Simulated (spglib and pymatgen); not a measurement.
```yaml
crystal:
  lattice:
    - [-1.75380, 5.53540, 2.64048]
    - [1.75380, -5.53540, 2.64048]
    - [1.75380, 5.53540, -2.64048]
  atoms:
    - { symbol: Si, position: [0.07823, 0.24302, 0.83521] }
    - { symbol: Si, position: [0.40781, 0.24302, 0.16479] }
    - { symbol: Ni, position: [0.75230, 0.25230, 0.50000] }
    - { symbol: P, position: [0.99528, 0.99528, 0.00000] }
    - { symbol: P, position: [0.34933, 0.01149, 0.33784] }
    - { symbol: P, position: [0.67365, 0.01149, 0.66216] }
```

Compute the reciprocal basis b1, b2, b3 (a_i·b_j = 2π δ_ij).

rows in 1/Å:
```
0.0000  0.5675  1.1898
1.7913  0.0000  1.1898
1.7913  0.5675  0.0000
```

Zone volume 2.419 Å⁻³.

How many irreducible k-points remain of a Γ-centred 16×16×16 mesh, with time reversal?

621 of 4096.

Which high-symmetry points and path would a band plot use?

Several could match; the one computed here: the path of Hinuma et al. (seekpath, lattice type oI3): Γ–X, X–F_0, Σ_0–Γ, Γ–Λ_0, G_0–X, Γ–R, R–W, W–S, S–Γ, Γ–T, T–W.

```csv
point,k1,k2,k3
Γ,0.0000,0.0000,0.0000
X,0.5000,-0.5000,0.5000
F_0,0.2751,-0.2751,0.7249
Σ_0,-0.2751,0.2751,0.2751
Λ_0,0.3069,0.3069,-0.3069
G_0,0.6931,-0.3069,0.3069
R,0.0000,0.5000,0.0000
W,0.2500,0.2500,0.2500
S,0.5000,0.0000,0.0000
T,0.0000,0.0000,0.5000
```

The structure is the DFT-relaxed one (GGA, GGA+U or r2SCAN) of Materials Project entry mp-28945. By spglib and pymatgen, symprec 0.01 Å.
